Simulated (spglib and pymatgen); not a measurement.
```cif
data_In4Pr4Pt16
_chemical_formula_sum 'Pr4 In4 Pt16'
_space_group_name_H-M_alt 'F-43m'
_space_group_IT_number 216
_space_group_name_Hall 'F -4 2 3'
_cell_length_a 7.67865
_cell_length_b 7.67865
_cell_length_c 7.67865
_cell_angle_alpha 90.000
_cell_angle_beta 90.000
_cell_angle_gamma 90.000
loop_
_atom_site_label
_atom_site_type_symbol
_atom_site_symmetry_multiplicity
_atom_site_Wyckoff_symbol
_atom_site_fract_x
_atom_site_fract_y
_atom_site_fract_z
_atom_site_occupancy
Pr1 Pr 4 a 0.00000 0.00000 0.00000 1
In1 In 4 d 0.75000 0.75000 0.75000 1
Pt1 Pt 16 e 0.37570 0.37570 0.37570 1
```

Q: What layers does a cut along (211) meet, and what is the surface unit cell?

A: Surface mesh 5.430 Å × 13.300 Å, angle 90.0°, area 72.21 Å². The stacking repeats (up to a lateral shift) every 1.567 Å. Layers (atoms within 0.1 Å grouped), per mesh:

```
layer  height (Å)      atoms  gap to next (Å)
-----  ----------  ---------  ---------------
1            0.00  In Pt2 Pr             0.78
2            0.78        Pt2             0.79
```

Coordinates from mp-1077228 of the Materials Project (computed, not measured). (spglib and pymatgen; tolerance 0.01 Å.)
